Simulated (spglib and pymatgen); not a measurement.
# Na₃GdBr₆ structure problem

```yaml
crystal:
  lattice:
    - [3.66736, 2.11735, 6.64888]
    - [-3.66736, 2.11735, 6.64888]
    - [0.00000, -4.23471, 6.64888]
  atoms:
    - { symbol: Na, position: [0.68525, 0.68525, 0.68525] }
    - { symbol: Na, position: [0.49119, 0.49119, 0.49119] }
    - { symbol: Na, position: [0.19162, 0.19162, 0.19162] }
    - { symbol: Gd, position: [0.99787, 0.99787, 0.99787] }
    - { symbol: Br, position: [0.61173, 0.89384, 0.26196] }
    - { symbol: Br, position: [0.26196, 0.61173, 0.89384] }
    - { symbol: Br, position: [0.89384, 0.26196, 0.61173] }
    - { symbol: Br, position: [0.08877, 0.78365, 0.38895] }
    - { symbol: Br, position: [0.38895, 0.08877, 0.78365] }
    - { symbol: Br, position: [0.78365, 0.38895, 0.08877] }
```

Compute the reciprocal basis b1, b2, b3 (a_i·b_j = 2π δ_ij).

rows in 1/Å:
```
 0.8566   0.4946   0.3150
-0.8566   0.4946   0.3150
 0.0000  -0.9892   0.3150
```

Zone volume 0.8007 Å⁻³.

Reduce the Γ-centred 6×6×6 Monkhorst–Pack mesh by symmetry and time reversal: how many points are left?

40 of 216.

Which high-symmetry points and path would a band plot use?

Several could match; the one computed here: the path of Hinuma et al. (seekpath, lattice type hR1): Γ–T, T–H_2, H_0–L, L–Γ, Γ–S_0, S_2–F, F–Γ.

| point | k1 | k2 | k3 |
|---|---|---|---|
| Γ | 0.0000 | 0.0000 | 0.0000 |
| T | 0.5000 | 0.5000 | 0.5000 |
| H_2 | 0.7657 | 0.2343 | 0.5000 |
| H_0 | 0.5000 | -0.2343 | 0.2343 |
| L | 0.5000 | 0.0000 | 0.0000 |
| S_0 | 0.3671 | -0.3671 | 0.0000 |
| S_2 | 0.6329 | 0.0000 | 0.3671 |
| F | 0.5000 | 0.0000 | 0.5000 |

Coordinates from mp-1173681 of the Materials Project (computed, not measured). Analysis: spglib and pymatgen, 0.01 Å.
